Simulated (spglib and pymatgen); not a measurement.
Consider the following.

```cif
data_Ba2CuHgO4
_chemical_formula_sum 'Ba2 Cu1 Hg1 O4'
_space_group_name_H-M_alt 'P 1'
_space_group_IT_number 1
_cell_length_a 3.93371
_cell_length_b 3.93371
_cell_length_c 9.82760
_cell_angle_alpha 90.000
_cell_angle_beta 90.000
_cell_angle_gamma 90.000
loop_
_space_group_symop_operation_xyz
  'x, y, z'
loop_
_atom_site_label
_atom_site_type_symbol
_atom_site_fract_x
_atom_site_fract_y
_atom_site_fract_z
_atom_site_occupancy
Ba1 Ba 0.50000 0.50000 0.69560 1
Ba2 Ba 0.50000 0.50000 0.30440 1
Cu1 Cu 0.00000 0.00000 0.50000 1
Hg1 Hg 0.00000 0.00000 0.00000 1
O1 O 0.00000 0.00000 0.79497 1
O2 O 0.00000 0.00000 0.20503 1
O3 O 0.00000 0.50000 0.50000 1
O4 O 0.50000 0.00000 0.50000 1
```

Task: What is the symmetry of this crystal? Give space group, standard cell and sites.

Result: Tetragonal, point group 4/mmm, Pearson symbol tP8; the primitive cell holds 8 atoms. Sites, in one of the equivalent choices of origin:

Space group P4/mmm (No. 123); a = 3.9337 Å, b = 3.9337 Å, c = 9.8276 Å, α = 90.00°, β = 90.00°, γ = 90.00°

```csv
atom,site,symmetry,x,y,z
Ba,2h,4mm,0.5000,0.5000,0.3044
Cu,1b,4/mmm,0.0000,0.0000,0.5000
Hg,1a,4/mmm,0.0000,0.0000,0.0000
O,2g,4mm,0.0000,0.0000,0.2050
O,2e,mmm.,0.0000,0.5000,0.5000
```

The structure is the DFT-relaxed one (GGA, GGA+U or r2SCAN) of Materials Project entry mp-6562. Analysis: spglib and pymatgen, 0.01 Å.
